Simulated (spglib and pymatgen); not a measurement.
A powder of FeSb$_{3}$(PO$_{4}$)$_{6}$ is trigonal.

Simulated powder pattern, Fe Kα, λ = 1.93735 Å (kinematic, ideal powder, no thermal factors, no anomalous dispersion; the 18 strongest lines at most, above 1 %, up to 2θ = 90°):

| 2θ (°) | I/Imax (%) |
|---|---|
| 17.99 | 44 |
| 25.17 | 100 |
| 25.94 | 71 |
| 30.14 | 59 |
| 36.45 | 63 |
| 40.43 | 53 |
| 45.28 | 26 |
| 45.74 | 25 |
| 58.70 | 16 |
| 59.85 | 17 |
| 61.17 | 8.1 |
| 62.67 | 16 |
| 67.57 | 20 |
| 71.45 | 7.8 |
| 72.49 | 13 |
| 72.84 | 18 |
| 79.62 | 13 |
| 80.97 | 9.6 |

### Question
What lattice and cell parameters give these lines?

### Answer
Centring R, a = b = 8.634 Å, c = 22.121 Å, α = β = 90.00°, γ = 120.00°. Lines: 17.99° (0 1 -1 2), 25.17° (1 0 -1 4), 25.94° (1 1 -2 0), 30.14° (2 -1 -1 3)+(1 1 -2 3), 36.45° (0 2 -2 4), 40.43° (1 1 -2 6)+(2 -1 -1 6), 45.28° (2 1 -3 4)+(3 -1 -2 4), 45.74° (3 0 -3 0), 58.70° (3 -2 -1 8)+(1 2 -3 8), 59.85° (4 -3 -1 4)+(1 3 -4 4), 61.17° (0 2 -2 10), 62.67° (4 -2 -2 6)+(2 2 -4 6), 67.57° (3 -1 -2 10)+(2 1 -3 10), 71.45° (4 -1 -3 8)+(3 1 -4 8), 72.49° (5 -2 -3 4)+(3 2 -5 4), 72.84° (1 4 -5 0)+(4 1 -5 0), 79.62° (1 3 -4 10)+(4 -3 -1 10), 80.97° (1 4 -5 6)+(4 1 -5 6). The structure behind the pattern has space group R3, hexagonal axes (No. 146); the lines alone need not fix it.

Structure: Materials Project mp-774425, relaxed with DFT. By spglib and pymatgen, symprec 0.01 Å.
